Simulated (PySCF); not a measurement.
Gas-phase reaction: 2 AlF3 + 4 Al2O2 → 3 F2O + 5 Al2O

Method: PySCF energies plus ideal-gas RRHO corrections (1 bar). 'Table' is the NASA 1993 thermochemical table (part measured, part estimated). After a fit of one offset per element over all species, the range-separated, M06-2X, PBE0/def2-QZVP and CCSD(T)/def2-TZVPP enthalpies, where run, lie to one side of the table for Al2O2 (+36 kJ/mol), Al2O (-34 kJ/mol): a fault of the table's entry, another state or a shared error of the levels is possible; this was not checked at source. S°(298 K) at PBE0/def2-TZVP differs from the NASA 1993 table for Al2O2 (-11 J/mol/K), Al2O (+6 J/mol/K); whether the harmonic model or the table's entry is off was not settled. † marks an energy on the PBE0/def2-TZVP geometry and frequencies; other levels use their own. CCSD(T) freezes the core. 6-31G* has spherical d functions here. All species are closed-shell singlets. B3LYP is the form with VWN-RPA correlation. CCSD(T) isn't extrapolated to the basis-set limit; its ΔH°(298 K) is 3045.8 kJ in def2-SVP and 3221.8 kJ in def2-TZVPP. The harmonic model lacks anharmonicity and excited electronic states, which grow with temperature; levels with a mode under 35 cm⁻¹ are left out. Strong static correlation: Al2O2. Soft modes under 120 cm⁻¹ make the harmonic entropy rough for Al2O. The table's entry may be an old estimate for AlF3, Al2O2, F2O, Al2O (not checked at source). Warning, large T1 diagnostic: Al2O2 (CCSD(T)/def2-TZVPP†).

```json
[
 {"level": "table", "ΔH°(298 K), kJ": "3344.5", "minus table": "-", "ΔG°(2500 K), kJ": "2566.2"},
 {"level": "B3LYP/6-31G*", "ΔH°(298 K), kJ": "2888.4", "minus table": "-456.1", "ΔG°(2500 K), kJ": "1876.2"},
 {"level": "CCSD(T)/def2-TZVPP†", "ΔH°(298 K), kJ": "3221.8", "minus table": "-122.7", "ΔG°(2500 K), kJ": "2242.7"},
 {"level": "HF/6-31G*", "ΔH°(298 K), kJ": "2699.3", "minus table": "-645.2", "ΔG°(2500 K), kJ": "1739.1"},
 {"level": "PBE0/def2-QZVP†", "ΔH°(298 K), kJ": "3085.4", "minus table": "-259.1", "ΔG°(2500 K), kJ": "2106.4"},
 {"level": "LDA/def2-TZVP†", "ΔH°(298 K), kJ": "3181.4", "minus table": "-163.1", "ΔG°(2500 K), kJ": "2202.3"},
 {"level": "ωB97M-V/def2-TZVP†", "ΔH°(298 K), kJ": "2918.5", "minus table": "-426.0", "ΔG°(2500 K), kJ": "1939.4"},
 {"level": "ωB97X-V/def2-TZVP†", "ΔH°(298 K), kJ": "2897.0", "minus table": "-447.5", "ΔG°(2500 K), kJ": "1918.0"}
]
```
